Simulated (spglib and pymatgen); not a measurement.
# Nd₂Ge₅Rh₃ in C2/c

Space group C2/c (No. 15); a = 11.7409 Å, b = 12.1650 Å, c = 6.0484 Å, α = 90.00°, β = 119.99°, γ = 90.00°

```tsv
atom	site	symmetry	x	y	z
Nd	8f	1	0.2699	0.1348	0.2679
Ge	8f	1	0.1629	0.0977	0.6638
Ge	4e	2	0.0000	0.2167	0.2500
Ge	4e	2	0.0000	0.5049	0.2500
Ge	4e	2	0.0000	0.2233	0.7500
Rh	8f	1	0.1042	0.3587	0.1142
Rh	4e	2	0.0000	0.0013	0.2500
```

Problem. Decompose the zone-centre vibrations into irreducible representations and say which are IR or Raman active.

Solution. Point group 2/m, 20 atoms in the primitive cell, 60 modes. Γ = 13Ag + 17Bg + 13Au + 17Bu. Acoustic: Au + 2Bu. IR active: 12Au + 15Bu. Raman active: 13Ag + 17Bg. Silent: none. (Labels as in phonopy's character tables, standard setting.)

Problem. Can this crystal be polar, piezoelectric or chiral, and how many independent tensor components has it?

Solution. 
```
Property                                                                                                     Value
------------------------  ----------------------------------------------------------------------------------------
Point group                                                                                                    2/m
Centre of inversion                                                                                            yes
Chiral (Sohncke) group                                                                                          no
Spontaneous polarisation                                                                                 forbidden
Dielectric tensor                                                       4 independent; non-zero ε11, ε22, ε33, ε13
Piezoelectric tensor                                                                                      all zero
Elastic tensor            13 independent; non-zero C11, C12, C13, C15, C22, C23, C25, C33, C35, C44, C46, C55, C66
```

(Cartesian frame: b along y, a along x; Voigt indices.)

The structure is the DFT-relaxed one (GGA, GGA+U or r2SCAN) of Materials Project entry mp-1189581. Analysis: spglib and pymatgen, 0.01 Å.
